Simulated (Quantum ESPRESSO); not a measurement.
Field gradients of CaTiO3 from the PAW reconstruction of the field gradient on a scalar-relativistic PBE ground state (a modified build of Quantum ESPRESSO, JTH datasets). The input of pw.x:

```
&CONTROL
  calculation = 'scf'
  prefix = 'x'
  pseudo_dir = './pseudo'
  outdir = './out'
  tprnfor = .true.
/
&SYSTEM
  ibrav = 0
  nat = 20
  ntyp = 3
  ecutwfc = 45
  ecutrho = 180
  occupations = 'fixed'
  nbnd = 84
/
&ELECTRONS
  conv_thr = 1e-11
/
ATOMIC_SPECIES
Ca 40.078 Ca.GGA_PBE-JTH.UPF
Ti 47.867 Ti.GGA_PBE-JTH.UPF
O 15.999 O.GGA_PBE-JTH.UPF
CELL_PARAMETERS angstrom
    3.806290000000    -3.846425000000     0.000000000000
    3.806290000000     3.846425000000     0.000000000000
    0.000000000000     0.000000000000     7.685100000000
ATOMIC_POSITIONS crystal
Ca     0.514400000000     0.485600000000     0.250000000000
Ca     0.485600000000     0.514400000000     0.750000000000
Ca     0.010920000000     0.989080000000     0.250000000000
Ca     0.989080000000     0.010920000000     0.750000000000
Ti     0.000000000000     0.500000000000     0.500000000000
Ti     0.000000000000     0.500000000000    -0.000000000000
Ti     0.500000000000    -0.000000000000     0.500000000000
Ti     0.500000000000    -0.000000000000    -0.000000000000
O      0.949760000000     0.460080000000     0.250000000000
O      0.050240000000     0.539920000000     0.750000000000
O      0.460080000000     0.949760000000     0.750000000000
O      0.539920000000     0.050240000000     0.250000000000
O      0.291190000000     0.708810000000     0.044020000000
O      0.708810000000     0.291190000000     0.955980000000
O      0.708810000000     0.291190000000     0.544020000000
O      0.291190000000     0.708810000000     0.455980000000
O      0.205750000000     0.205750000000    -0.000000000000
O      0.794250000000     0.794250000000    -0.000000000000
O      0.794250000000     0.794250000000     0.500000000000
O      0.205750000000     0.205750000000     0.500000000000
K_POINTS automatic
4 4 3 0 0 0
```
The cell comes from the Materials Project (a computed structure). It is CaTiO3 in Cmcm; whether this form has been observed was not checked. Stability against distortions was not tested. The run has no spin polarisation.

Vzz is the sum of three terms, each taken along its main axis: the smooth valence density, the ions (nucleus and frozen core) with the augmentation charges of all other spheres, and the all-electron minus smooth density in the atom's own sphere. The split hangs on the datasets.  Cores are frozen. Against all-electron runs on small test molecules, this scheme's |Vzz| missed by −2 to +6 % on O. Ca, Ti had no test against all-electron runs. Where η passes 0.9 the sign of Vzz means little.

```
site                       smooth valence density  ions and other spheres  own sphere  Vzz (a.u.)
-------------------------  ----------------------  ----------------------  ----------  ----------
Ca1 (atoms 1, 2)                           -0.071                   0.068         [?]         [?]
Ca2 (atoms 3, 4)                           -0.034                   0.032         [?]         [?]
Ti (atoms 5, 6, 7, 8)                      -0.004                   0.004         [?]         [?]
O2 (atoms 13, 14, 15, 16)                   0.076                  -0.119         [?]         [?]
O3 (atoms 17, 18, 19, 20)                  -0.308                   0.345         [?]         [?]
```

### Question
Fill in the missing entries.

### Answer

- Ca1 (atoms 1, 2), own sphere: -0.423
- Ca1 (atoms 1, 2), Vzz (a.u.): -0.426
- Ca2 (atoms 3, 4), own sphere: -0.184
- Ca2 (atoms 3, 4), Vzz (a.u.): -0.186
- Ti (atoms 5, 6, 7, 8), own sphere: -0.026
- Ti (atoms 5, 6, 7, 8), Vzz (a.u.): -0.026
- O2 (atoms 13, 14, 15, 16), own sphere: -0.124
- O2 (atoms 13, 14, 15, 16), Vzz (a.u.): -0.167
- O3 (atoms 17, 18, 19, 20), own sphere: 0.059
- O3 (atoms 17, 18, 19, 20), Vzz (a.u.): 0.096
